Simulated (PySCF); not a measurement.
Chain-length series, n-germane fluoro/fluoro (end groups after the name). All species are isolated molecules in the gas phase. One relaxed conformer stands for each flexible species; it need not be the lowest. Strings in code marks are SMILES.

Calculation: PBE-D3(BJ)/def2-TZVP // PBE-D3(BJ)/def2-SVP in PySCF. Excitations are Tamm–Dancoff values on a coarser integration grid. The basis has no diffuse functions, so Rydberg states are missing or too high.

```json
[
 {"n": "2", "species": "`[F][GeH2][GeH2][F]` (F–Ge–Ge–F torsion 177°)", "brightest of the four lowest singlets (TDA) (eV)": "6.92"},
 {"n": "3", "species": "`[F][GeH2][GeH2][GeH2][F]` (F–Ge–Ge–Ge torsion 178°, Ge–Ge–Ge–F torsion 178°)", "brightest of the four lowest singlets (TDA) (eV)": "5.32"},
 {"n": "4", "species": "`[F][GeH2][GeH2][GeH2][GeH2][F]`", "brightest of the four lowest singlets (TDA) (eV)": "5.29"},
 {"n": "5", "species": "`[F][GeH2][GeH2][GeH2][GeH2][GeH2][F]`", "brightest of the four lowest singlets (TDA) (eV)": "4.92"},
 {"n": "6", "species": "`[F][GeH2][GeH2][GeH2][GeH2][GeH2][GeH2][F]`", "brightest of the four lowest singlets (TDA) (eV)": "4.73"},
 {"n": "7", "species": "`[GeH2]([GeH2][F])[GeH2][GeH2][GeH2][GeH2][GeH2][F]`", "brightest of the four lowest singlets (TDA) (eV)": "4.57"},
 {"n": "8", "species": "`[F][GeH2][GeH2][GeH2][GeH2][GeH2][GeH2][GeH2][GeH2][F]`", "brightest of the four lowest singlets (TDA) (eV)": "4.39"},
 {"n": "9", "species": "`[F][GeH2][GeH2][GeH2][GeH2][GeH2][GeH2][GeH2][GeH2][GeH2][F]`", "brightest of the four lowest singlets (TDA) (eV)": "4.25"}
]
```

Q: Fit the brightest of the four lowest singlets (TDA) to a + b/n by least squares and give the limit of the infinite chain.

A: a = 3.61 eV and b = 6.31 eV, with a largest residual of 0.39 eV. The limit a is a rough one, since such series level off at large n.
